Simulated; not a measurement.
Output of an unnamed-code run (abridged):

```
WARN basis.ecutwfc = 420 eV, the default
WARN dft: RAYON_NUM_THREADS=1 ignored (pool sized by the plan → 1); use --threads N
Pseudopotentials: kind: paw
Pseudopotential: Y, paw, valence charge 11
Pseudopotential: Al, paw, valence charge 3
Crystal: 4 atoms, lattice volume = 74.322 Å³
Basis set: ecut = 420 eV, 1419 PW (Γ)
Bands: 14, of which v1, the nominal top of the filled ones, is band 10 counted from 1 (9 counted from 0)
Symmetry: 48 space group operations
Space group: Pm-3m (ITA 221), of the structure as read, at distance tolerance 4.2e-5 Å
k-points: 20 of 216
PAW frozen core: Y, regenerated for the run's functional, and the local potential with it
PAW frozen core: Al, regenerated for the run's functional, and the local potential with it
Initial density: superposition of atomic densities (chi_scale 0.1, normalization cell, long waves kept (reshape's long-wave potential 0.00 eV rms))
Initial wavefunctions: pseudopotential atomic-orbital guess
Eigensolver: davidson
Functional: x = slater, c = lda
SCF iter   1: F=—  HF=-5286.543012 eV  |F-HF|=—  |Δ(HF+E_count)|=         —  Δρ=2.51e-2  dr2=1.17e0  ethr=3.10e-3  ⟨swp⟩=5.5  Hψ=1556  notcnv=0
all-band conjugate gradients solve this SCF's bands
preconditioner: auto → Kerker (q_TF=auto, 2.192 Å⁻¹)
SCF iter   2: F=—  HF=-5286.258216 eV  |F-HF|=—  |Δ(HF+E_count)|=   2.85e-1  Δρ=1.55e-2  dr2=4.00e-1  ethr=3.10e-3  ⟨swp⟩=1.2  Hψ=452  notcnv=0
preconditioner: auto → Resta (q_TF=auto, 2.192 Å⁻¹)
SCF iter   3: F=—  HF=-5286.098089 eV  |F-HF|=—  |Δ(HF+E_count)|=   1.60e-1  Δρ=2.16e-3  dr2=5.04e-3  ethr=2.00e-3  ⟨swp⟩=2.0  Hψ=464  notcnv=0
SCF iter   4: F=—  HF=-5286.096076 eV  |F-HF|=—  |Δ(HF+E_count)|=   2.01e-3  Δρ=3.83e-4  dr2=9.35e-5  ethr=2.52e-5  ⟨swp⟩=2.1  Hψ=464  notcnv=0
SCF iter   5: F=—  HF=-5286.096069 eV  |F-HF|=—  |Δ(HF+E_count)|=   7.02e-6  Δρ=4.73e-5  dr2=1.67e-6  ethr=4.67e-7  ⟨swp⟩=2.0  Hψ=330  notcnv=0
SCF iter   6: F=-5286.096069 eV  HF=-5286.096069 eV  |F-HF|=9.62e-9  |Δ(HF+E_count)|=   6.82e-8  Δρ=4.58e-6  dr2=2.03e-8  ethr=5.00e-10  ⟨swp⟩=5.5  Hψ=1294  notcnv=0
SCF 1 converged in 6 iterations: F = -5286.096069 eV  dr2 = 2.03e-8
SCF converged after 6 iterations
Free energy (F): -5286.096069 eV
Harris-Foulkes:  -5286.096069 eV  (|F-HF|=9.62e-9)
Internal energy: -5286.049957 eV  (E = F + TS)
E sigma→0 (E₀):  -5286.073013 eV
Entropy (-TS):   -0.046112 eV (-11.528 meV/atom)
Fermi energy:    9.278972 eV
--- Per-component energies (eV) ---
  E_band       = -73.263247
  E_kinetic    = 388.483485
  E_local      = -675.892225  (includes V_loc(G=0)·N_el)
  E_nonlocal   = 63.014824
  E_hartree    = 250.259889
  E_xc         = -291.239085
  E_vxc        = -296.185095  (∫ρ·V_xc dr)
  E_paw        = -4050.705222  (= ΣΔE_a)
  E_vpaw       = -53.201317  (= ΣTr[D̂ρ^β])
  E_aug_tail   = 0.000012  (compensation charges beyond the density's cutoff)
  E_ewald      = -970.468371
  E_core_change = 0.496735  (= ΣΔE_core)
  E_smearing   = -0.046112  (= −TS)
  E_closure    = -0.000000  (closes the sum)
  Σ components = -5286.096069   (vs F -5286.096069, Δ=0.00e0)
--- Forces (eV/Å), atoms counted from 1 ---
  atom   1  Y      0.00000000    -0.00000000    -0.00000000
   [... zero for the other atoms too ...]
  max |Σ_I F_I| component: 1.91e-30 eV/Å
--- Stress (GPa, compression-positive) ---
       -1.059875       0.000000       0.000000
        0.000000      -1.059875       0.000000
        0.000000       0.000000      -1.059875
  P = ⅓ Tr σ = -1.0599 GPa (-10.599 kbar)
  The stress holds the Pulay correction. Without it, at fixed plane waves, as pw.x and ABINIT print it: P = -1.0753 GPa
--- Band table (eV; the first three rows and the last of 20) ---
  k-point 0: bands = ["-32.3892", "-12.5731", "-12.5731", "-12.5731", "-0.2478", "6.2767", "6.2767", "7.7896", "7.7896", "7.7896", "10.9112", "10.9112", "10.9112", "10.9555"]
  k-point 1: bands = ["-32.3882", "-12.6012", "-12.5708", "-12.5708", "0.0182", "5.2397", "6.4807", "7.7027", "7.7027", "8.3621", "10.6734", "10.6734", "11.0219", "11.8712"]
  k-point 2: bands = ["-32.3863", "-12.6566", "-12.5660", "-12.5660", "0.7782", "3.5754", "7.0454", "7.5073", "7.5073", "9.5922", "10.2381", "10.5239", "10.5239", "11.2757"]
  k-point 19: bands = ["-32.3785", "-12.6487", "-12.6487", "-12.6487", "4.2552", "4.2552", "4.2552", "5.0867", "7.0556", "7.0556", "7.0556", "10.9668", "12.9802", "12.9802"]
```

The structure:

```xyz
4
Lattice="4.2044 0.0000 0.0000 0.0000 4.2044 0.0000 0.0000 0.0000 4.2044" Properties=species:S:1:pos:R:3 pbc="T T T"
Y      0.0000     0.0000     0.0000
Al     0.0000     2.1022     2.1022
Al     2.1022     0.0000     2.1022
Al     2.1022     2.1022     0.0000
```

### Question
Write an input that gives this output.

### Answer
Other spellings and defaults could give the same log, and not every line can be read from it. The input that was run (DFT, LDA (PW92), plane waves, PAW files made with PBE):

Input for the unnamed code:
```yaml
crystal:
  lattice:
    - [4.20441400, 0.00000000, 0.00000000]
    - [0.00000000, 4.20441400, 0.00000000]
    - [0.00000000, 0.00000000, 4.20441400]
  atoms:
    - { symbol: Y, position_ang: [0.00000000, 0.00000000, 0.00000000] }
    - { symbol: Al, position_ang: [0.00000000, 2.10220700, 2.10220700] }
    - { symbol: Al, position_ang: [2.10220700, 0.00000000, 2.10220700] }
    - { symbol: Al, position_ang: [2.10220700, 2.10220700, 0.00000000] }
kpoints:
  mp_grid: { grid: [6, 6, 6] }
hamiltonian:
  xc: lda
  pseudopotentials: { paw: { folder: ./paw }, kind: paw }
scf:
  occupations: { method: fermi_dirac, width: 0.1 }
output:
  forces: true
  eigenvalues: true
  stress: true
```

The starting cell comes from a database of computed structures (which also holds hypothetical and non-ambient phases and stackings), without a prior relaxation at this level. Its lattice was rescaled by a random factor within 2.5 % of one. The unnamed code's pressure includes its estimate of the finite-basis (Pulay) stress.

The unnamed code is an electronic-structure program.
